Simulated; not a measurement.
## Mg on Au(100): change of the work function

Aim: the work function of Au(100) at several coverages of Mg (hollow site), and the dipole that each adsorbate carries.

Calculated with an electronic-structure code; plane-wave DFT, r2SCAN, built-in PAW, in the first sound run; inputs show where later runs differ.

This is a report of a sequence of runs, with most program output left out.

**1. Set-up**

The cell holds 4 atoms: 4 Au. Its edges and angles: a = 2.885 Å, b = 2.885 Å, c = 24.120 Å, α = 90.0°, β = 90.0°, γ = 90.0°. Vacuum lies along c.

Coordinates:

```cif
data_structure
_symmetry_space_group_name_H-M 'P 1'
_symmetry_Int_Tables_number 1
_cell_length_a 2.8850
_cell_length_b 2.8850
_cell_length_c 24.1200
_cell_angle_alpha 90.000
_cell_angle_beta 90.000
_cell_angle_gamma 90.000
_cell_volume 200.76
loop_
_atom_site_label
_atom_site_type_symbol
_atom_site_fract_x
_atom_site_fract_y
_atom_site_fract_z
_atom_site_occupancy
Au1 Au 0.50000 0.50000 0.37313 1
Au2 Au 0.00000 0.00000 0.45771 1
Au3 Au 0.50000 0.50000 0.54229 1
Au4 Au 0.00000 0.00000 0.62687 1
```

**2. The clean slab**

The bare slab comes first, as the zero from which every change is counted. The two lowest layers are held at bulk places and the upper ones relax. The dipole correction removes the false field that a one-sided slab makes across the periodic vacuum, so each face gets a flat vacuum level of its own.

Input file input.yaml:

```yaml
crystal:
  lattice:
    - [2.8849956672, 0.0, 0.0]
    - [0.0, 2.8849956672, 0.0]
    - [0.0, 0.0, 24.12]
  atoms:
    - { symbol: Au, position: [0.5, 0.5, 0.3731343284] }
    - { symbol: Au, position: [0.0, 0.0, 0.4577114428] }
    - { symbol: Au, position: [0.5, 0.5, 0.5422885572] }
    - { symbol: Au, position: [0.0, 0.0, 0.6268656716] }
kpoints:
  mp_grid: { grid: [10, 10, 1] }
hamiltonian:
  xc: r2scan
scf:
  occupations: { method: fermi_dirac, width: 0.1 }
  convergence: { dr2_threshold: 1.0e-08 }
efield:
  axis: 3
  dipole_correction: true
  ramp_position: 0.97
  ramp_width: 0.06
relax:
  f_tol: 0.02
  max_steps: 60
  constraints: [{ sites: [0, 1] }]
output:
  write_potential: true
  write_density: true
  volumetric_format: npy
```

On the command line:

```
$ dft run input.yaml --threads 4 --pin off --max-ram 12288MiB --backend cpu --events-out ev --progress --plain --runs-dir out
```

The job ended after 37 s (4 threads of Arm Neoverse V2, shared host; peak memory 0.97 GiB; 2.4 min of CPU time).

Step by step:

```csv
step,energy less that of the first step (eV),largest force component (eV/Å)
1,0.0000,0.1404
2,0.0009,0.1606
3,-0.0097,0.0059
```

Relaxation step 2 was tried and not accepted.

The run keeps the 8 symmetry operations that it works with, so distortions that break them were not tested.

The atoms that moved most (Å):

```csv
atom,dx,dy,dz,length
Au4,0.000,0.000,0.090,0.090
Au3,0.000,0.000,0.056,0.056
```

Final coordinates:

```xyz
4
Lattice="2.8850 0.0000 0.0000 0.0000 2.8850 0.0000 0.0000 0.0000 24.1200" Properties=species:S:1:pos:R:3
Au    1.4425    1.4425    9.0000
Au    0.0000    0.0000   11.0400
Au    1.4425    1.4425   13.1360
Au    0.0000    0.0000   15.2095
```

Numbers from this step:

```
energy at zero smearing   : -52652.9308 eV
work function, upper face : 5.057 eV
dipole along the normal   : -9.09e-4 e·Å
```

Running mean over 2.04 Å of the planar mean; the ramp of the sawtooth is left out. Table of electron's electrostatic potential energy less the Fermi level by z:

```csv
z (Å),electron's electrostatic potential energy less the Fermi level (eV)
3,5.04
4,5.04
5,5.04
6,5.00
7,4.39
8,-1.93
9,-7.88
10,-8.44
11,-8.54
12,-8.12
13,-8.46
14,-8.17
15,-8.00
16,-3.77
17,3.85
18,4.99
19,5.05
20,5.06
21,5.06
```

The relaxation took 3 steps and lowered the energy by 0.0097 eV; the largest force on the free atoms ends at 0.0059 eV/Å.

The work function of the upper face is 5.06 eV.

**3. The covered slab, k-mesh 5×5×1, coverage 0.25 ML**

System of this step: Mg/Au(100). The cell holds 17 atoms: 16 Au and 1 Mg. Cell: a = 5.770 Å, b = 5.770 Å, c = 26.283 Å, α = 90.0°, β = 90.0°, γ = 90.0°. Vacuum lies along c.

The clean slab as it ended is repeated in the plane and the adsorbate is set on one face; the cell's size fixes the coverage, and the k-mesh shrinks with it to keep the sampling density about even. Adsorbate and upper layers relax, since the dipole depends on the height.

Input file input.yaml:

```yaml
crystal:
  lattice:
    - [5.7699913344, 0.0, 0.0]
    - [0.0, 5.7699913344, 0.0]
    - [0.0, 0.0, 26.2826106496]
  atoms:
    - { symbol: Au, position: [0.25, 0.25, 0.3424317363] }
    - { symbol: Au, position: [0.0, 0.0, 0.4200495965] }
    - { symbol: Au, position: [0.25, 0.25, 0.4997991098] }
    - { symbol: Au, position: [0.0, 0.0, 0.5786907528] }
    - { symbol: Au, position: [0.25, 0.75, 0.3424317363] }
    - { symbol: Au, position: [0.0, 0.5, 0.4200495965] }
    - { symbol: Au, position: [0.25, 0.75, 0.4997991098] }
    - { symbol: Au, position: [0.0, 0.5, 0.5786907528] }
    - { symbol: Au, position: [0.75, 0.25, 0.3424317363] }
    - { symbol: Au, position: [0.5, 0.0, 0.4200495965] }
    - { symbol: Au, position: [0.75, 0.25, 0.4997991098] }
    - { symbol: Au, position: [0.5, 0.0, 0.5786907528] }
    - { symbol: Au, position: [0.75, 0.75, 0.3424317363] }
    - { symbol: Au, position: [0.5, 0.5, 0.4200495965] }
    - { symbol: Au, position: [0.75, 0.75, 0.4997991098] }
    - { symbol: Au, position: [0.5, 0.5, 0.5786907528] }
    - { symbol: Mg, position: [0.25, 0.25, 0.6575682637] }
kpoints:
  mp_grid: { grid: [5, 5, 1] }
hamiltonian:
  xc: r2scan
scf:
  occupations: { method: fermi_dirac, width: 0.1 }
  convergence: { dr2_threshold: 1.0e-08 }
efield:
  axis: 3
  dipole_correction: true
  ramp_position: 0.97
  ramp_width: 0.06
relax:
  f_tol: 0.02
  max_steps: 60
  constraints: [{ sites: [0, 1, 4, 5, 8, 9, 12, 13] }]
output:
  bader: true
  dos: { projected: true, e_range: [-8, 4] }
  write_potential: true
  write_density: true
  volumetric_format: npy
  elf: true
```

Wall time 6.1 min (4 threads); peak memory 5.8 GiB; 24 min of CPU time.

Step by step:

```csv
step,energy less that of the first step (eV),largest force component (eV/Å)
1,0.0000,1.3029
2,-0.2962,0.8248
3,-0.3829,0.1425
4,-0.3926,0.0605
5,-0.3935,0.0119
```

The run keeps the 8 symmetry operations that it works with, so distortions that break them were not tested.

The atoms that moved most (Å):

```csv
atom,dx,dy,dz,length
Mg17,0.000,0.000,-0.417,0.417
Au16,0.037,0.037,0.072,0.089
Au12,0.037,-0.037,0.072,0.089
Au8,-0.037,0.037,0.072,0.089
Au4,-0.037,-0.037,0.072,0.089
Au3,0.000,0.000,-0.007,0.007
```

Final coordinates:

```cif
data_structure
_symmetry_space_group_name_H-M 'P 1'
_symmetry_Int_Tables_number 1
_cell_length_a 5.7700
_cell_length_b 5.7700
_cell_length_c 26.2826
_cell_angle_alpha 90.000
_cell_angle_beta 90.000
_cell_angle_gamma 90.000
_cell_volume 875.02
loop_
_atom_site_label
_atom_site_type_symbol
_atom_site_fract_x
_atom_site_fract_y
_atom_site_fract_z
_atom_site_occupancy
Au1 Au 0.25000 0.25000 0.34243 1
Au2 Au 0.00000 0.00000 0.42005 1
Au3 Au 0.25000 0.25000 0.49955 1
Au4 Au 0.99367 0.99367 0.58145 1
Au5 Au 0.25000 0.75000 0.34243 1
Au6 Au 0.00000 0.50000 0.42005 1
Au7 Au 0.25000 0.75000 0.49983 1
Au8 Au 0.99367 0.50633 0.58145 1
Au9 Au 0.75000 0.25000 0.34243 1
Au10 Au 0.50000 0.00000 0.42005 1
Au11 Au 0.75000 0.25000 0.49983 1
Au12 Au 0.50633 0.99367 0.58145 1
Au13 Au 0.75000 0.75000 0.34243 1
Au14 Au 0.50000 0.50000 0.42005 1
Au15 Au 0.75000 0.75000 0.49961 1
Au16 Au 0.50633 0.50633 0.58145 1
Mg17 Mg 0.25000 0.25000 0.64171 1
```

This step gave:

```yaml
energy_at_zero_smearing: -212538.9451 eV
work_function_upper_face: 3.219 eV
work_function_lower_face: 5.068 eV
dipole_along_the_normal: 0.3403 e·Å
step_between_the_vacuum_levels: -1.849 eV
```

Running mean over 2.04 Å of the planar mean; the ramp of the sawtooth is left out. Table of electron's electrostatic potential energy less the Fermi level by z:

z (Å), electron's electrostatic potential energy less the Fermi level (eV) and a bar from the least value:
```
      3.5       5.07 ##############################
      4.0       5.07 ##############################
      4.5       5.07 ##############################
      5.0       5.07 ##############################
      5.5       5.06 ##############################
      6.0       5.03 ##############################
      6.5       4.92 ##############################
      7.0       4.43 #############################
      7.5       2.32 ########################
      8.0      -1.89 ###############
      8.5      -5.98 ######
      9.0      -7.84 #
      9.5      -8.26 #
     10.0      -8.41 
     10.5      -8.50 
     11.0      -8.51 
     11.5      -8.28 #
     12.0      -8.09 #
     12.5      -8.16 #
     13.0      -8.37 
     13.5      -8.10 #
     14.0      -7.64 ##
     14.5      -7.66 ##
     15.0      -8.12 #
     15.5      -8.05 #
     16.0      -6.11 #####
     16.5      -2.52 #############
     17.0       0.49 ####################
     17.5       1.56 ######################
     18.0       2.34 ########################
     18.5       2.90 #########################
     19.0       3.10 ##########################
     19.5       3.18 ##########################
     20.0       3.20 ##########################
     20.5       3.21 ##########################
     21.0       3.22 ##########################
     21.5       3.22 ##########################
     22.0       3.22 ##########################
     22.5       3.22 ##########################
     23.0       3.22 ##########################
```

The density of states has structure finer than the step of the table below, so its rows give means over 0.25 eV, whole bins alone (the curve runs from -8 to 1.98 eV). Peaks (eV: height): -5.650: 70.4, -5.530: 72.3, -4.900: 58.1, -4.630: 56.5, -4.480: 82.7, -4.300: 59.9, -4.180: 72.5.

Density of states against energy, zero at the Fermi level; means over each step:

```csv
energy (eV),density of states (states/eV a cell)
-7.75,3.88
-7.50,3.56
-7.25,4.42
-7.00,14.4
-6.75,12.3
-6.50,28.3
-6.25,27.0
-6.00,30.3
-5.75,22.3
-5.50,32.4
-5.25,30.7
-5.00,31.2
-4.75,31.5
-4.50,46.8
-4.25,37.5
-4.00,30.0
-3.75,37.6
-3.50,37.8
-3.25,37.8
-3.00,39.5
-2.75,41.3
-2.50,36.1
-2.25,34.5
-2.00,17.9
-1.75,10.0
-1.50,5.85
-1.25,3.33
-1.00,4.75
-0.75,3.83
-0.50,3.50
-0.25,6.12
0.00,6.52
0.25,6.72
0.50,4.13
0.75,3.23
1.00,6.22
1.25,7.23
1.50,2.28
1.75,5.52
```

Projected DOS per atom over height of the atomic layer and energy from the Fermi level. Layers: Au4 Au4 Au4 Au4 Mg from below.

Values in states/eV, 22 rows by 5 columns, each cell a mean:
```
0.20 0.26 0.28 0.26 0.24
0.19 0.17 0.14 0.23 0.33
0.19 0.18 0.19 0.19 0.41
0.22 0.24 0.19 0.21 0.26
0.32 0.28 0.37 0.30 0.28
0.20 0.20 0.17 0.21 0.26
0.29 0.24 0.22 0.24 0.28
0.37 0.26 0.24 0.24 0.17
1.00 0.84 0.78 0.53 0.19
2.62 2.65 2.14 1.20 0.13
3.18 2.18 2.04 2.20 0.10
2.88 1.31 2.46 2.88 0.14
2.80 1.56 1.78 3.10 0.15
2.40 1.43 1.56 2.74 0.11
2.23 2.72 2.63 2.75 0.15
1.54 1.98 2.11 2.24 0.12
1.49 1.64 1.58 2.07 0.08
1.12 2.04 1.66 1.43 0.05
1.06 2.51 2.30 1.16 0.10
0.35 1.18 1.20 0.60 0.09
0.14 0.37 0.31 0.22 0.05
0.11 0.24 0.20 0.18 0.04
```
Columns: height of the atomic layer (Å) from 9 to 16.9 (not evenly spaced); rows upwards: energy from the Fermi level (eV) from -7.96 to 1.95.

ELF in the ca plane at fractional y = 0.250, with atoms of Au and Mg within 0.2 Å of it. It is the smooth field of the valence electrons, not physical close to the nuclei.

Values, 8 rows by 16 columns, each cell a mean:
```
0.30 0.31 0.18 0.18 0.25 0.33 0.19 0.20 0.24 0.26 0.17 0.05 0.01 0.00 0.00 0.00
0.50 0.58 0.21 0.13 0.42 0.61 0.26 0.12 0.09 0.06 0.02 0.00 0.00 0.00 0.00 0.00
0.46 0.53 0.20 0.14 0.38 0.56 0.24 0.14 0.12 0.09 0.04 0.01 0.00 0.00 0.00 0.00
0.25 0.25 0.18 0.19 0.21 0.26 0.18 0.22 0.29 0.32 0.27 0.10 0.01 0.00 0.00 0.00
0.30 0.31 0.18 0.18 0.24 0.33 0.18 0.24 0.23 0.16 0.48 0.35 0.06 0.00 0.00 0.00
0.51 0.59 0.21 0.13 0.43 0.61 0.25 0.15 0.23 0.27 0.39 0.52 0.13 0.01 0.00 0.00
0.46 0.53 0.20 0.14 0.38 0.55 0.23 0.18 0.20 0.22 0.42 0.49 0.11 0.01 0.00 0.00
0.25 0.25 0.18 0.19 0.21 0.26 0.17 0.24 0.28 0.24 0.47 0.28 0.05 0.00 0.00 0.00
```
Columns run along c (16.0 Å, from fractional 0.31 to 0.92 of the cell), rows up along a (5.8 Å). Atoms in or near the plane, at fractional coordinates: Au at (0.34, 0.25), Au at (0.50, 0.25), Au at (0.34, 0.75), Au at (0.50, 0.75), Mg at (0.64, 0.25).

Valence density in the ca plane at fractional y = 0.250, with atoms of Au and Mg within 0.2 Å of it. It is the smooth field of the valence electrons, not physical close to the nuclei.

Ten steps, logarithmic in the rise over the least value, from '0' (0 e/Å³) to '9' (17 e/Å³), each cell a mean:
```
12222111111112221111111100000000000000000000
24564211111235653211111000000000000000000000
36887421111257885211100000000000000000000000
47998521011368986311000000000000000000000000
36887421111257885211100000000000000000000000
24564211111235653211111000000000000000000000
12222111111112221111111100000000000000000000
11221111211112221111111100000000000000000000
13443211111123432111111111000000000000000000
35776321111246774211111365200000000000000000
47897521111368986311111699500000000000000000
47897521111368986311111799500000000000000000
25776311111246774211111355200000000000000000
12443211111123432111111111000000000000000000
11221111211112221111111100000000000000000000
```
Columns run along c (16.0 Å, from fractional 0.31 to 0.92 of the cell), rows up along a (5.8 Å). Atoms in or near the plane, at fractional coordinates: Au at (0.34, 0.25), Au at (0.50, 0.25), Au at (0.34, 0.75), Au at (0.50, 0.75), Mg at (0.64, 0.25).

Electrostatic potential energy in the ca plane at fractional y = 0.250, with atoms of Au and Mg within 0.2 Å of it. With pseudopotentials it is smooth inside the atoms' cores, unlike the true potential.

Ten even steps from '0' (-46 eV) to '9' (8 eV), each cell a mean:
```
99888999999998889999999999999999999999999999
86335899999974347999999999999999999999999999
72001699999840003899999999999999999999999999
61000489999820002799999999999999999999999999
72001699999840003899999999999999999999999999
86335899999974347999999999999999999999999999
99888999999998889999999999999999999999999999
99999999999999899999999999999999999999999999
98667999999987678999999877889999999999999999
84113799999852115899998533689999999999999999
61000589999830002799997200378999999999999999
61000589999830002799997200378999999999999999
84113799999852015899998633689999999999999999
98667999999987678999999887889999999999999999
99999999999999999999999999999999999999999999
```
Columns run along c (16.0 Å, from fractional 0.31 to 0.92 of the cell; values clipped at the 3rd and 97th percentile), rows up along a (5.8 Å). Atoms in or near the plane, at fractional coordinates: Au at (0.34, 0.25), Au at (0.50, 0.25), Au at (0.34, 0.75), Au at (0.50, 0.75), Mg at (0.64, 0.25).

The relaxation took 5 steps and lowered the energy by 0.39 eV; the largest force on the free atoms ends at 0.012 eV/Å.

By hand: a sheet of dipoles makes a step −p/(ε₀A) in the electron's potential. With e/ε₀ = 180.95 V·Å, p = 0.3403 e·Å and A = 33.29 Å², that is −180.95 × (0.3403) / 33.29 = -1.849 eV, and the two vacuum levels of the run differ by -1.849 eV.

The covered face has 3.22 eV, -1.84 eV against the clean one; the bare back face has moved by +0.03 eV, a measure of how thin the slab is.

**4. Adsorbate added, k-mesh 5×5×1, coverage 0.5 ML**

System of this step: Mg/Au(100). The cell holds 18 atoms: 16 Au and 2 Mg. Its edges and angles: a = 5.770 Å, b = 5.770 Å, c = 26.283 Å, α = 90.0°, β = 90.0°, γ = 90.0°. Vacuum lies along c.

Another coverage, to see how the dipoles act on each other as their distance changes.

input.yaml: that of step 3 with these lines changed.

```diff
@@ -23,2 +23,3 @@
     - { symbol: Mg, position: [0.25, 0.25, 0.6575682637] }
+    - { symbol: Mg, position: [0.75, 0.75, 0.6575682637] }
 kpoints:
@@ -45,2 +46 @@
   volumetric_format: npy
-  elf: true
```

Wall time 5.3 min (4 threads); peak memory 6 GiB.

Relaxation path:

```csv
step,energy less that of the first step (eV),largest force component (eV/Å)
1,0.0000,1.1477
2,-0.4995,0.4947
3,-0.5344,0.3884
4,-0.5640,0.0076
```

The run keeps the 16 symmetry operations that it works with, so distortions that break them were not tested.

The atoms that moved most (Å):

```csv
atom,dx,dy,dz,length
Mg18,0.000,0.000,-0.289,0.289
Mg17,0.000,0.000,-0.289,0.289
Au4,0.000,0.000,0.093,0.093
Au8,0.000,0.000,0.093,0.093
Au16,0.000,0.000,0.093,0.093
Au12,0.000,0.000,0.093,0.093
Au3,0.000,0.000,-0.016,0.016
Au15,0.000,0.000,-0.016,0.016
```

The relaxed structure:

```xyz
18
Lattice="5.7700 0.0000 0.0000 0.0000 5.7700 0.0000 0.0000 0.0000 26.2826" Properties=species:S:1:pos:R:3
Au    1.4425    1.4425    9.0000
Au    0.0000    0.0000   11.0400
Au    1.4425    1.4425   13.1201
Au    0.0000    0.0000   15.3026
Au    1.4425    4.3275    9.0000
Au    0.0000    2.8850   11.0400
Au    1.4425    4.3275   13.1460
Au    0.0000    2.8850   15.3026
Au    4.3275    1.4425    9.0000
Au    2.8850    0.0000   11.0400
Au    4.3275    1.4425   13.1460
Au    2.8850    0.0000   15.3026
Au    4.3275    4.3275    9.0000
Au    2.8850    2.8850   11.0400
Au    4.3275    4.3275   13.1201
Au    2.8850    2.8850   15.3026
Mg    1.4425    1.4425   16.9940
Mg    4.3275    4.3275   16.9940
```

This step gave:

| Property | Result |
| --- | --- |
| energy at zero smearing | -214466.1684 eV |
| work function, upper face | 2.884 eV |
| work function, lower face | 5.058 eV |
| dipole along the normal | 0.4001 e·Å |
| step between the vacuum levels | -2.175 eV |

The density of states has structure finer than the step of the table below, so its rows give means over 0.25 eV, whole bins alone (the curve runs from -8 to 1.98 eV). Peaks (eV: height): -5.500: 55.9, -5.260: 79.8, -5.200: 63.7, -4.540: 72.6, -4.390: 52.7, -3.880: 55.7, -3.430: 58.6.

Density of states against energy, zero at the Fermi level; means over each step:

```csv
energy (eV),density of states (states/eV a cell)
-7.75,2.83
-7.50,3.64
-7.25,5.79
-7.00,15.4
-6.75,12.6
-6.50,30.6
-6.25,29.2
-6.00,29.0
-5.75,23.7
-5.50,32.1
-5.25,35.9
-5.00,32.0
-4.75,30.7
-4.50,51.1
-4.25,28.5
-4.00,37.4
-3.75,33.8
-3.50,38.9
-3.25,35.5
-3.00,36.8
-2.75,36.1
-2.50,33.1
-2.25,30.2
-2.00,19.2
-1.75,9.50
-1.50,5.49
-1.25,4.66
-1.00,3.95
-0.75,4.92
-0.50,6.94
-0.25,7.83
0.00,5.29
0.25,5.37
0.50,7.95
0.75,5.46
1.00,5.10
1.25,6.80
1.50,6.28
1.75,6.44
```

Projected DOS per atom over height of the atomic layer and energy from the Fermi level. Layers: Au4 Au4 Au4 Au4 Mg2 from below.

Ten even steps from '0' (0.04 states/eV) to '9' (3.23 states/eV), each cell a mean:
```
00000
00000
00000
00001
00000
00000
00000
10000
32210
87520
97630
83860
94580
64580
78790
46680
44470
36460
37750
03320
01010
00000
```
Columns: height of the atomic layer (Å) from 9 to 17.0 (not evenly spaced); rows upwards: energy from the Fermi level (eV) from -7.96 to 1.95.

The relaxation took 4 steps and lowered the energy by 0.56 eV; the largest force on the free atoms ends at 0.0076 eV/Å.

The covered face has 2.88 eV, -2.17 eV against the clean one; the bare back face has moved by +0.02 eV, a measure of how thin the slab is.

**5. The covered slab, k-mesh 10×10×1, coverage 1 ML**

System of this step: Mg/Au(100). The cell holds 5 atoms: 4 Au and 1 Mg. Cell: a = 2.885 Å, b = 2.885 Å, c = 26.283 Å, α = 90.0°, β = 90.0°, γ = 90.0°. Vacuum lies along c.

input.yaml, the sections that differ from step 4:

```yaml
crystal:
  lattice:
    - [2.8849956672, 0.0, 0.0]
    - [0.0, 2.8849956672, 0.0]
    - [0.0, 0.0, 26.2826106496]
  atoms:
    - { symbol: Au, position: [0.5, 0.5, 0.3424317363] }
    - { symbol: Au, position: [0.0, 0.0, 0.4200495965] }
    - { symbol: Au, position: [0.5, 0.5, 0.4997991098] }
    - { symbol: Au, position: [0.0, 0.0, 0.5786907528] }
    - { symbol: Mg, position: [0.5, 0.5, 0.6575682637] }
kpoints:
  mp_grid: { grid: [10, 10, 1] }
relax:
  f_tol: 0.02
  max_steps: 60
  constraints: [{ sites: [0, 1] }]
output:
  bader: true
  write_potential: true
  write_density: true
  volumetric_format: npy
# hamiltonian, scf, efield: as in step 4
```

It took 56 s on 4 threads; peak memory 1.1 GiB; 3.6 min of CPU time.

Relaxation path:

```csv
step,energy less that of the first step (eV),largest force component (eV/Å)
1,0.0000,0.7139
2,-0.0500,0.2625
3,-0.0586,0.0619
4,-0.0592,0.0073
```

The run keeps the 8 symmetry operations that it works with, so distortions that break them were not tested.

The atoms that moved most (Å):

```csv
atom,dx,dy,dz,length
Au4,0.000,0.000,0.104,0.104
Mg5,0.000,0.000,-0.088,0.088
Au3,0.000,0.000,0.007,0.007
```

Final coordinates:

```xyz
5
Lattice="2.8850 0.0000 0.0000 0.0000 2.8850 0.0000 0.0000 0.0000 26.2826" Properties=species:S:1:pos:R:3
Au    1.4425    1.4425    9.0000
Au    0.0000    0.0000   11.0400
Au    1.4425    1.4425   13.1428
Au    0.0000    0.0000   15.3139
Mg    1.4425    1.4425   17.1946
```

The relaxation took 4 steps and lowered the energy by 0.059 eV; the largest force on the free atoms ends at 0.0073 eV/Å.

The covered face has 4.08 eV, -0.98 eV against the clean one; the bare back face has moved by +0.07 eV, a measure of how thin the slab is.

[end of part 1 of 2]

[Logs are printed without paths, hosts, clocks, repeated set-up lines and the standing remarks that a program may print on its own settings, such as how far it seeks lower states.]

[Hosts, paths, dates, database ids (printed as entryN), source tags and the programs' standing remarks are cut or masked in the printed files.]

[Maps of the electrostatic potential energy from the program leave out the sawtooth potential of an applied field or a dipole correction, so their vacuum need not be flat; planar profiles and work functions include it.]

[The density of states shown here was stored with 400 of the rows of the run's finer table, so its peaks can read low, often by over a quarter, or be missed, and its means over a window can be off by a tenth or more.]
